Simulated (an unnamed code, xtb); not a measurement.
Bonds broken one at a time in the series CF3-X. All species are isolated molecules in the gas phase. One relaxed conformer stands for each flexible species; it need not be the lowest. Strings in code marks are SMILES.

Quantity: homolytic bond dissociation enthalpy at 298 K (no spin–orbit term), in kJ/mol. Thermal and zero-point terms are GFN2-xTB rigid-rotor harmonic values (xtb).

A: F–C bond of `FC(F)(F)[SiH3]`, giving `F[C](F)[SiH3]` and `[F]`
B: C–I bond of `FC(F)(F)I`, giving `F[C](F)F` and `[I]`
C: B–C bond of `BC(F)(F)F`, giving `F[C](F)F` and `[BH2]`
D: C–Br bond of `FC(F)(F)Br`, giving `F[C](F)F` and `[Br]`
E: F–C bond of `FC(F)(F)I`, giving `F[C](F)I` and `[F]`
F: C–Ge bond of `F[C](F)(F)[GeH3]`, giving `F[C](F)F` and `[GeH3]`

Problem. Put the candidates in order of homolytic bond dissociation enthalpy at 298 K (no spin–orbit term), lowest first, for frozen-core CCSD(T)/def2-TZVPP // B3LYP-D3(BJ)/def2-TZVP (unnamed code).

Solution. B (241.9 kJ/mol), D (299.2 kJ/mol), F (315.0 kJ/mol), C (425.1 kJ/mol), A (490.7 kJ/mol), E (492.5 kJ/mol)
